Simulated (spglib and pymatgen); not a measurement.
## ErTc2 structure problem

Space group P6₃/mmc (No. 194); a = 5.3191 Å, b = 5.3191 Å, c = 8.8004 Å, α = 90.00°, β = 90.00°, γ = 120.00°

| atom | site | symmetry | x | y | z |
|---|---|---|---|---|---|
| Er | 4f | 3m. | 0.3333 | 0.6667 | 0.0629 |
| Tc | 2a | -3m. | 0.0000 | 0.0000 | 0.0000 |
| Tc | 6h | mm2 | 0.3434 | 0.1717 | 0.2500 |

Question: List the strongest reflections for Cu Kα radiation (λ = 1.54184 Å).

Answer: Simulated powder pattern, Cu Kα, λ = 1.54184 Å (kinematic, ideal powder, no thermal factors, no anomalous dispersion; the 30 strongest lines at most, above 1 %, up to 2θ = 90°):

```tsv
2θ (°)	d (Å)	I/Imax (%)	hkl
28.04	3.182	4.2	(1 0 -1 2)
33.70	2.660	46	(1 1 -2 0)
36.31	2.474	88	(1 0 -1 3)
39.11	2.303	13	(2 0 -2 0)
39.60	2.276	100	(1 1 -2 2)
40.48	2.228	68	(2 0 -2 1)
41.02	2.200	12	(0004)
44.39	2.041	6.2	(2 0 -2 2)
45.70	1.985	6.8	(1 0 -1 4)
55.92	1.644	6.2	(1 0 -1 5)
56.87	1.619	3.1	(2 1 -3 2)
60.27	1.536	8.8	(3 0 -3 0)
61.98	1.497	33	(2 1 -3 3)
63.42	1.467	4.2	(0006)
64.25	1.450	24	(3 0 -3 2)
66.91	1.398	30	(2 0 -2 5)
66.95	1.398	3.7	(1 0 -1 6)
68.76	1.365	5.9	(2 1 -3 4)
70.86	1.330	25	(2 2 -4 0)
77.04	1.238	5.9	(2 1 -3 5)
77.09	1.237	9.9	(2 0 -2 6)
78.93	1.213	2.8	(1 0 -1 7)
82.32	1.171	17	(3 1 -4 3)
84.04	1.152	1.4	(4 0 -4 0)
84.93	1.142	7.8	(4 0 -4 1)
85.28	1.138	8.6	(2 2 -4 4)
86.83	1.122	2.5	(2 1 -3 6)
88.50	1.105	2.0	(3 1 -4 4)
88.63	1.104	1.1	(2 0 -2 7)
```

Coordinates from mp-1095604 of the Materials Project (computed, not measured). (spglib and pymatgen; tolerance 0.01 Å.)
